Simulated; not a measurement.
**WSe2 (layers cut from the bulk crystal): converging the G0W0 gap**

Aim: see how the G0W0 gap of WSe2 (layers cut from the bulk crystal) on PBEsol moves with empty bands and screening cutoff, and what each rung costs.

Main program and level: unnamed code; G0W0 on PBEsol, plane waves, PAW; PAW set soft_1.

### Step 1. The structure

The cell holds 6 atoms: 4 Se and 2 W. Cell: a = 3.236 Å, b = 3.236 Å, c = 42.300 Å, α = 90.0°, β = 90.0°, γ = 120.0°. It derives from WSe2. Regions: layer 1, 3 atoms (2 Se and 1 W); layer 2, 3 atoms (2 Se and 1 W). Vacuum lies along c.

The structure was relaxed with PBEsol-D3(BJ). The runs that relaxed it are not among those shown. Spin-orbit coupling is left out unless a step names it. The Coulomb interaction is cut off across the vacuum.

### Step 2. 204 empty bands, screening to 38 eV

Now the one-shot GW correction: screening in the RPA, then the self-energy of the levels asked for. This step takes PAW set soft_1 files.

Input file input.yaml:

```yaml
crystal:
  lattice:
    - [3.2356349144, 0.0, 0.0]
    - [-1.6178174572, 2.8021420333, 0.0]
    - [0.0, 0.0, 42.3]
  atoms:
    - { symbol: Se, position: [0.3333333333, 0.6666666667, 0.3868597119] }
    - { symbol: W, position: [0.6666666667, 0.3333333333, 0.4265890927] }
    - { symbol: Se, position: [0.3333333333, 0.6666666667, 0.4663329842] }
    - { symbol: Se, position: [0.6666666667, 0.3333333333, 0.5336670158] }
    - { symbol: W, position: [0.3333333333, 0.6666666667, 0.5734109073] }
    - { symbol: Se, position: [0.6666666667, 0.3333333333, 0.6131402881] }
  periodic: [true, true, false]
kpoints:
  mp_grid: { grid: [6, 6, 1] }
hamiltonian:
  xc: pbesol
  pseudopotentials: { kind: paw, paw: { folder: soft_1 }, xc_functional: pbe }
scf:
  occupations: { method: fixed }
gw:
  n_empty_bands: 204
  ecut_chi: 38
  qp_bands: [v2, c2]
  qp_kpoints: band_edges
  screening: { model: contour_deformation }
```

Command:

```sh
$ dft run input.yaml --threads 2 --pin off --max-ram 92160MiB --backend cuda --events-out ev --progress --plain --runs-dir out --devices 1 --max-vram 13GiB
```

Numbers of over 12 decimals in the logs are rounded to 6 here.

Output:

```text
GPUs: using 1 of 1 available (devices: 1).
Engine: dft, x86_64-unknown-linux-gnu
Pseudopotentials: kind: paw
Pseudopotential: Se, paw, valence charge 16, recommended cutoff 420 eV (normal), soft_1/Se.paw
Pseudopotential: W, paw, valence charge 14, recommended cutoff 420 eV (normal), soft_1/W.paw
Functional definition: PBEsol
  exchange = pbesol_x
  correlation = pbesol_c
device memory: the entry about to start is reckoned to put 3.2 GiB on a device that reports 56.6 GiB free (of which the cap on the GPU budget leaves the run 13.0 GiB)
GPU FFT provider: cuFFT
GPU libraries: cuBLAS 13.8.2, cuFFT 12.4.0, cuSOLVER 12.3.4
Crystal: 6 atoms, lattice volume = 383.522 Å³
Basis set: ecut = 420 eV, 7641 PW (Γ)
Bands: 56, of which v1, the nominal top of the filled ones, is band 46 counted from 1 (45 counted from 0)
Symmetry: 12 space group operations
Space group: P-3m1 (ITA 164), of the structure as read, at distance tolerance 7.3e-5 Å
k-points: 7 of 36
Non-local potential: Se, projectors of the file, l = 0: 2, l = 1: 2, l = 2: 3, l = 3: 1
Non-local potential: W, projectors of the file, l = 0: 3, l = 1: 2, l = 2: 2, l = 3: 1
PAW form: soft (Blöchl's): semilocal exchange-correlation on the pseudo side does not see the compensation charge
PAW frozen core: Se, regenerated for the run's functional, and the local potential with it (the file was generated under x = pbe(κ = 0.804, μ = 0.219515), c = pbe(β = 0.066725))
PAW frozen core: W, regenerated for the run's functional, and the local potential with it (the file was generated under x = pbe(κ = 0.804, μ = 0.219515), c = pbe(β = 0.066725))
PAW one-centre angular grid: Se, 590 points (default); XC on 64 Gauss nodes
PAW one-centre angular grid: W, 590 points (default); XC on 64 Gauss nodes
Initial density: superposition of atomic densities (neutral atoms: chi_scale 0, normalization atom)
Initial wavefunctions: pseudopotential atomic-orbital guess
GPU buffer pool allocated for 165888 grid points (all kernels)
GPU transforms: local potential and band sums: pruned to the plane-wave sphere, on 24×24×288
Functional: x = pbesol(κ = 0.804, μ = 0.123457), c = pbesol(β = 0.046)
iter 1 solved again at ethr=2.73e-3 eV; its pass at ethr=3.10e-3 eV (dr2=2.51e0 eV) is discarded
SCF iter   1: F=—  HF=-42216.215182 eV  |F-HF|=—  |Δ(HF+E_count)|=         —  Δρ=1.89e-2  dr2=2.51e0  ethr=2.73e-3  ⟨swp⟩=1.9  Hψ=2178  notcnv=0  defer=48
preconditioner: auto → Resta (q_TF=auto, 2.151 Å⁻¹)  ε∞=2.5  [insulator: Δε(μ)=1.180 eV  Ē_g=9.300 eV  n_scr=28 (ndim 8)  ℏωp=11.4 eV  f_vac=0.688  ε∞_Penn≈2.5  vacuum switching on, ρ_ref=6.3e-3 e/Å³]
SCF iter   2: F=—  HF=-42215.618192 eV  |F-HF|=—  |Δ(HF+E_count)|=   5.97e-1  Δρ=1.08e-2  dr2=4.47e-1  ethr=2.73e-3  ⟨swp⟩=3.1  Hψ=637  notcnv=0  defer=53
SCF iter   3: F=—  HF=-42215.548739 eV  |F-HF|=—  |Δ(HF+E_count)|=   6.95e-2  Δρ=5.37e-3  dr2=3.51e-1  ethr=4.86e-4  ⟨swp⟩=3.7  Hψ=766  notcnv=0  defer=56
SCF iter   4: F=—  HF=-42215.497744 eV  |F-HF|=—  |Δ(HF+E_count)|=   5.10e-2  Δρ=1.67e-3  dr2=2.60e-2  ethr=3.82e-4  ⟨swp⟩=2.7  Hψ=520  notcnv=0  defer=54
SCF iter   5: F=—  HF=-42215.500378 eV  |F-HF|=—  |Δ(HF+E_count)|=   2.63e-3  Δρ=1.08e-3  dr2=4.69e-2  ethr=2.82e-5  ⟨swp⟩=4.1  Hψ=646  notcnv=0  defer=56
SCF iter   6: F=—  HF=-42215.496535 eV  |F-HF|=—  |Δ(HF+E_count)|=   3.84e-3  Δρ=2.45e-4  dr2=2.15e-4  ethr=2.82e-5  ⟨swp⟩=3.4  Hψ=516  notcnv=0  defer=56
SCF iter   7: F=—  HF=-42215.496782 eV  |F-HF|=—  |Δ(HF+E_count)|=   2.47e-4  Δρ=9.42e-5  dr2=5.29e-5  ethr=2.34e-7  ⟨swp⟩=4.0  Hψ=887  notcnv=0  defer=56
SCF iter   8: F=—  HF=-42215.496774 eV  |F-HF|=—  |Δ(HF+E_count)|=   8.14e-6  Δρ=2.18e-5  dr2=2.18e-6  ethr=5.75e-8  ⟨swp⟩=3.3  Hψ=784  notcnv=0  defer=53
SCF iter   9: F=—  HF=-42215.496774 eV  |F-HF|=—  |Δ(HF+E_count)|=   6.47e-7  Δρ=8.67e-6  dr2=2.49e-7  ethr=2.37e-9  ⟨swp⟩=3.9  Hψ=889  notcnv=0  defer=50
SCF iter  10: F=-42215.496774 eV  HF=-42215.496774 eV  |F-HF|=1.03e-8  |Δ(HF+E_count)|=   2.98e-8  Δρ=2.35e-6  dr2=4.76e-8  ethr=1.09e-10  ⟨swp⟩=20.9  Hψ=2448  notcnv=0
SCF 1 converged in 10 iterations: F = -42215.496774 eV  dr2 = 4.76e-8
  greatest PAW one-centre occupation: 1.000 electrons in one spin orbital (limit 2), on the Se atom at site 3 (counted from 0), in its partial waves of l = 2
device memory: the entry about to start is reckoned to put 3.9 GiB (of the 4.0 GiB reckoned in all, the device holds 0.1 GiB already) on a device that reports 57.8 GiB free (of which the cap on the GPU budget leaves the run 12.9 GiB)
NSCF: frozen V_eff on 7 k-points
the band table was solved once the SCF had ended and its energy, with any forces and stress, was formed, with the checks that follow a solve (2127 applications of the Hamiltonian). They found nothing against the state; the energy, forces and stress were not computed again (output.eigenvalues in the input reference)
device memory: the entry about to start is reckoned to put 3.3 GiB on a device that reports 65.5 GiB free (of which the cap on the GPU budget leaves the run 13.0 GiB)
NSCF: frozen V_eff on 7 k-points
G₀W₀ screening: q 1/7
[... further progress lines ...]
SCF converged after 10 iterations
Free energy (F): -42215.496774 eV
Harris-Foulkes:  -42215.496774 eV  (|F-HF|=1.03e-8)
Internal energy: -42215.496774 eV  (E = F + TS)
E sigma→0 (E₀):  -42215.496774 eV
Fermi energy:    -4.856763 eV
--- Per-component energies (eV) ---
  E_band       = -3318.893313
  E_kinetic    = 1294.284693
  E_local      = -570075.787346  (includes V_loc(G=0)·N_el)
  E_nonlocal   = -1455.895195
  E_hartree    = 284415.700224
  E_xc         = -873.557681
  E_vxc        = -828.192512  (∫ρ·V_xc dr)
  E_paw        = -25247.276009  (= ΣΔE_a)
  E_vpaw       = -1084.661815  (= ΣTr[D̂ρ^β])
  E_aug_tail   = -0.001161  (compensation charges beyond the density's cutoff)
  E_ewald      = 269722.558177
  E_core_change = 4.477523  (= ΣΔE_core)
  E_smearing   = -0.000000  (= −TS)
  E_closure    = -0.000000  (closes the sum)
  Σ components = -42215.496774   (vs F -42215.496774, Δ=0.00e0)
--- Band table (eV; the first three rows and the last of 7) ---
  k-point 0: bands = [... 42 lower, -6.1881, -6.1881, -5.8264, -4.8568, -2.0387, -2.0387, -1.9510 (-1.9510°), -1.9510 (-1.9510°), ... 6 higher]
  k-point 1: bands = [... 42 lower, -6.5676, -6.2472, -5.8747, -5.5271, -3.0229, -2.7231, -2.4650, -2.4152, ... 6 higher]
  k-point 2: bands = [... 42 lower, -6.5321, -6.3366, -6.2624, -6.1229, -3.1170, -2.7349, -2.6853, -2.5797, ... 6 higher]
  k-point 6: bands = [... 42 lower, -7.4967, -7.4967, -5.2433, -5.0283, -3.2762, -3.2762, -2.8376, -1.9785, ... 6 higher]
  ° read free of the cell's end (the report's vacuum.weakly_bound_levels)
--- G₀W₀: contour deformation, 7 samples at zero and on the imaginary axis and 1 off it, 36 q-points, 204 empty bands' worth ---
  eigenvalues of the whole cell's RPA ε∞ on this k-mesh (on a slab, of 1 + 4πα/V) = 1.2593, 5.4870, 5.4870; static W/v taken at q = 0 is 0.339865
  bands read: the sum over 250 bands ends inside a degenerate multiplet in 1 slot, whose members it reads at an even weight; the widest, k=6: bands 250 to 251 (counted from 1) at 1/2 each
  gw.qp_kpoints: band_edges: 5 of 7 stored k-points solved, in 1 pass; an edge of the gap read off the rows below is read off those points alone
    valence top: of the k-points left out ik 3 came nearest to being solved in a further pass, in band 46 (counted from 1, as in the quasiparticle table): it holds the edge there only if its correction is more favourable than any solved in that band by at least 0.927 eV; those differ by 0.092 eV
    conduction bottom: of the k-points left out ik 2 came nearest to being solved in a further pass, in band 47 (counted from 1, as in the quasiparticle table): it holds the edge there only if its correction is more favourable than any solved in that band by at least 0.615 eV; those differ by 0.215 eV
    ik  band        ε_KS         Σx   Σc(E_QP)       V_xc       Z   E_QP_lin       E_QP  E_QP is
     0    45     -5.8264   -18.1269     1.3897   -16.9596  0.7461    -5.6051    -5.6040  root
     0    46     -4.8568   -19.1468     1.0544   -18.4926  0.7596    -4.4588    -4.4566  root
     0    47     -2.0387   -13.9758    -3.4367   -18.3606  0.7536    -1.0620    -1.0906  root
     0    48     -2.0387   -13.9758    -3.4367   -18.3606  0.7536    -1.0620    -1.0906  root
     1    45     -5.8747   -18.6959     1.4677   -17.4942  0.7458    -5.6101    -5.6087  root
     1    46     -5.5271   -19.0322     1.3349   -18.0432  0.7538    -5.1832    -5.1812  root
     1    47     -3.0229   -13.2079    -3.2691   -17.3004  0.7588    -2.1813    -2.1995  root
     1    48     -2.7231   -13.2747    -3.3740   -17.5026  0.7549    -1.8474    -1.8694  root
     4    45     -5.9425   -19.4378     1.5876   -18.1682  0.7442    -5.6262    -5.6245  root
     4    46     -5.8872   -19.5083     1.5966   -18.2356  0.7461    -5.5652    -5.5632  root
     4    47     -3.7320   -13.2888    -3.0639   -17.1296  0.7627    -2.9417    -2.9552  root
     4    48     -3.1547   -13.5248    -3.3085   -17.6885  0.7561    -2.2801    -2.2996  root
     5    45     -5.7205   -18.2643     1.3796   -17.1454  0.7505    -5.4610    -5.4598  root
     5    46     -5.5567   -18.6137     1.3265   -17.5952  0.7518    -5.2504    -5.2487  root
     5    47     -3.0909   -14.3978    -3.4141   -18.6821  0.7530    -2.2005    -2.2207  root
     5    48     -2.6374   -14.8973    -3.5640   -19.3792  0.7437    -1.6931    -1.7195  root
     6    45     -5.2433   -18.1768     0.9329   -17.5506  0.7519    -4.9381    -4.9367  root
     6    46     -5.0283   -18.5889     0.8468   -18.1153  0.7527    -4.6570    -4.6550  root
     6    47     -3.2762   -15.6061    -3.3808   -19.9791  0.7495    -2.2574    -2.2840  root
     6    48     -3.2762   -15.6061    -3.3808   -19.9791  0.7495    -2.2574    -2.2840  root
```

Run time: 14 s. Hardware: 1 × NVIDIA H100 80GB HBM3 (shared by 6 runs) with 2 threads of AMD EPYC 7R13 (Zen 3), shared host; peak memory 1.4 GiB.

Numbers from this step:

```
bands summed                                 : 250
plane waves in the screening matrix          : 217
q-points in the mesh                         : 36
G0W0 gap on the mesh                         : 1.501 eV
k of the valence top                         : 0, 0, 0
k of the conduction bottom                   : 0.1667, 0.1667, 0
starting gap on the mesh                     : 1.125 eV
Z at the valence top                         : 0.7596
Z at the conduction bottom                   : 0.7627
least direct G0W0 gap on the computed points : 2.371 eV
```

The gap on the mesh goes from 1.12 eV to 1.50 eV, a correction of +0.38 eV. Between the two edge states, bare exchange in place of the xc potential would open the gap by 4.49 eV, and correlation takes back 4.12 eV.

### Step 3. 510 empty bands, screening to 70 eV

Bands and screening cutoff are moved together, since each hides the error of the other.

input.yaml, as its differences from that of step 2:

```diff
@@ -20,5 +20,6 @@
   occupations: { method: fixed }
+  convergence: { dr2_threshold: 1.0e-10 }
 gw:
-  n_empty_bands: 204
-  ecut_chi: 38
+  n_empty_bands: 510
+  ecut_chi: 70.0
   qp_bands: [v2, c2]
```

Output:

```text
GPUs: using 1 of 1 available (devices: 1).
[...]
GPU FFT provider: cuFFT
GPU libraries: cuBLAS 13.8.2, cuFFT 12.4.0, cuSOLVER 12.3.4
Crystal: 6 atoms, lattice volume = 383.522 Å³
Basis set: ecut = 420 eV, 7641 PW (Γ)
Bands: 56, of which v1, the nominal top of the filled ones, is band 46 counted from 1 (45 counted from 0)
Symmetry: 12 space group operations
[...]
k-points: 7 of 36
[...]
GPU buffer pool allocated for 165888 grid points (all kernels)
[...]
SCF iter  14: F=-42215.496775 eV  HF=-42215.496775 eV  |F-HF|=2.91e-10  |Δ(HF+E_count)|=  2.91e-11  Δρ=5.74e-8  dr2=4.84e-11  ethr=1.00e-12  ⟨swp⟩=2.3  Hψ=1013  notcnv=0
SCF 1 converged in 14 iterations: F = -42215.496775 eV  dr2 = 4.84e-11
[...]
NSCF: frozen V_eff on 7 k-points
[...]
G₀W₀ screening: q 1/7
[... further progress lines ...]
SCF converged after 14 iterations
Free energy (F): -42215.496775 eV
[...]
Internal energy: -42215.496775 eV  (E = F + TS)
E sigma→0 (E₀):  -42215.496775 eV
Fermi energy:    -4.856275 eV
[...]
--- Band table (eV; the first three rows and the last of 7) ---
  k-point 0: bands = [... 42 lower, -6.1876, -6.1876, -5.8259, -4.8563, -2.0382, -2.0382, -1.9505 (-1.9505°), -1.9505 (-1.9505°), ... 6 higher]
  k-point 1: bands = [... 42 lower, -6.5671, -6.2467, -5.8742, -5.5266, -3.0224, -2.7226, -2.4645, -2.4147, ... 6 higher]
  k-point 2: bands = [... 42 lower, -6.5316, -6.3361, -6.2619, -6.1224, -3.1165, -2.7344, -2.6848, -2.5792, ... 6 higher]
  k-point 6: bands = [... 42 lower, -7.4962, -7.4962, -5.2427, -5.0278, -3.2756, -3.2756, -2.8371, -1.9780, ... 6 higher]
  ° read free of the cell's end (the report's vacuum.weakly_bound_levels)
[...]
0    45     -5.8259   -18.1269     1.1020   -16.9596  0.7396    -5.8913    -5.8911  root
     0    46     -4.8563   -19.1468     0.7027   -18.4926  0.7522    -4.8078    -4.8078  root
     0    47     -2.0382   -13.9758    -3.7828   -18.3606  0.7463    -1.4258    -1.4363  root
     0    48     -2.0382   -13.9758    -3.7828   -18.3606  0.7463    -1.4258    -1.4363  root
     1    45     -5.8742   -18.6959     1.1654   -17.4941  0.7389    -5.9106    -5.9105  root
     1    46     -5.5266   -19.0322     1.0051   -18.0432  0.7467    -5.5105    -5.5105  root
     1    47     -3.0224   -13.2079    -3.5727   -17.3004  0.7520    -2.4961    -2.5027  root
     1    48     -2.7226   -13.2747    -3.6771   -17.5025  0.7482    -2.1638    -2.1720  root
[...]
6    45     -5.2427   -18.1768     0.6243   -17.5505  0.7454    -5.2447    -5.2447  root
     6    46     -5.0278   -18.5888     0.5215   -18.1153  0.7459    -4.9798    -4.9797  root
     6    47     -3.2756   -15.6061    -3.7307   -19.9791  0.7413    -2.6239    -2.6334  root
     6    48     -3.2756   -15.6061    -3.7307   -19.9791  0.7413    -2.6239    -2.6334  root
```

Run time: 32 s. Hardware: 1 × NVIDIA H100 80GB HBM3 (shared by 6 runs) with 2 threads; peak memory 2 GiB.

This step gave:

- bands summed: 556
- plane waves in the screening matrix: 501
- q-points in the mesh: 36
- G0W0 gap on the mesh: 1.566 eV
- k of the valence top: 0, 0, 0
- k of the conduction bottom: 0.1667, 0.1667, 0
- starting gap on the mesh: 1.125 eV
- Z at the valence top: 0.7522
- Z at the conduction bottom: 0.7564
- least direct G0W0 gap on the computed points: 2.346 eV

Against the run with 6×6×1 mesh, 204 empty bands, screening to 38 eV, PAW set soft_1 files, the gap moves by +0.06 eV.

### Step 4. Convergence and cost

Times are wall times on 1 × NVIDIA H100 80GB HBM3 (shared by 6 runs) with 2 threads of AMD EPYC 7R13 (Zen 3), shared host, good to a factor of about two.

| mesh | files | frequency | bands summed | cutoff (eV) | start (eV) | G0W0 (eV) | time | host memory (GiB) |
| --- | --- | --- | --- | --- | --- | --- | --- | --- |
| 6×6×1 | PAW set soft_1 | contour deformation | 250 | 38 | 1.125 | 1.501 | 14 s | 1.4 |
| 6×6×1 | PAW set soft_1 | contour deformation | 556 | 70 | 1.125 | 1.566 | 32 s | 2.0 |

How the two edges are built up, in eV (the quasiparticle level is the starting level plus Σx plus Σc less Vxc):

| run | edge | start | Σx | Σc | Vxc | Z | QP |
| --- | --- | --- | --- | --- | --- | --- | --- |
| 250 bands | valence top | -4.86 | -19.15 | 1.05 | -18.49 | 0.76 | -4.46 |
| 250 bands | conduction bottom | -3.73 | -13.29 | -3.06 | -17.13 | 0.76 | -2.96 |
| 556 bands | valence top | -4.86 | -19.15 | 0.70 | -18.49 | 0.75 | -4.81 |
| 556 bands | conduction bottom | -3.73 | -13.29 | -3.35 | -17.13 | 0.76 | -3.24 |

### Step 5. Outcome

| Property | Result |
| --- | --- |
| 250 bands, 38 eV | 1.501 eV |
| 556 bands, 70 eV | 1.566 eV |
| estimated limit in bands and cutoff | 1.62 eV |
| mesh and start | 6×6×1, PBEsol |

**Reading.** A line in one over the bands through the two rungs gives 1.62 eV, +0.05 eV from the top rung; with two points alone it is an unchecked estimate. The rungs stand 0.12 eV (250 bands) and 0.05 eV (556 bands) from it. From 250 to 556 bands the gap moves by +0.06 eV while the time grows 2.2-fold. Σc changes by −0.35 eV at the valence top and −0.29 eV at the conduction bottom, so the levels themselves move more than the gap between them. The mesh in the plane is coarse for a sheet; gap and any exciton binding can still move on denser ones. The many-body steps are scalar-relativistic: spin-orbit coupling is not in them.

[Paths, hosts, dates, memory and timing lines, banners, echoed tables and standing remarks are left out of the program output.]

[Logs are printed without paths, hosts, clocks, repeated set-up lines and the standing remarks that a program may print on its own settings, such as how far it seeks lower states.]

[Runs of the session that timed out or met a known fault of the program may be left out.]

[Cells called generated may have been cut or substituted from an entry of the Crystallography Open Database or the Materials Project.]

[Hosts, paths, dates, database ids (printed as entryN), source tags and the programs' standing remarks are cut or masked in the printed files.]
